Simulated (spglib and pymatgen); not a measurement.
## ZrCuSi2: a form to analyse

A powder of ZrCuSi2 is tetragonal.

Simulated powder pattern, Cu Kα, λ = 1.54184 Å (kinematic, ideal powder, no thermal factors, no anomalous dispersion; the 18 strongest lines at most, above 1 %, up to 2θ = 90°):

```
2θ (°)  I/Imax (%)
------  ----------
9.67            33
25.97           33
31.08          8.6
35.68          4.3
38.25           20
39.41           18
39.68          100
46.70          5.7
49.23           30
56.09          9.3
56.49          7.7
64.00          8.6
64.81           16
71.65          8.3
72.18          9.3
77.82          7.1
85.49          7.2
85.65           20
```

### Question
Index the lines and give the lattice centring and cell parameters.

### Answer
Centring P, a = b = 3.702 Å, c = 9.145 Å, α = β = γ = 90.00°. Lines: 9.67° (001), 25.97° (101), 31.08° (102), 35.68° (111), 38.25° (103), 39.41° (004), 39.68° (112), 46.70° (104), 49.23° (200), 56.09° (105), 56.49° (211), 64.00° (213), 64.81° (204), 71.65° (116), 72.18° (220), 77.82° (215), 85.49° (224), 85.65° (312). The structure behind the pattern has space group P4/nmm, origin choice 1 (No. 129); the lines alone need not fix it.

Structure: Materials Project mp-19953, relaxed with DFT. (spglib and pymatgen; tolerance 0.01 Å.)
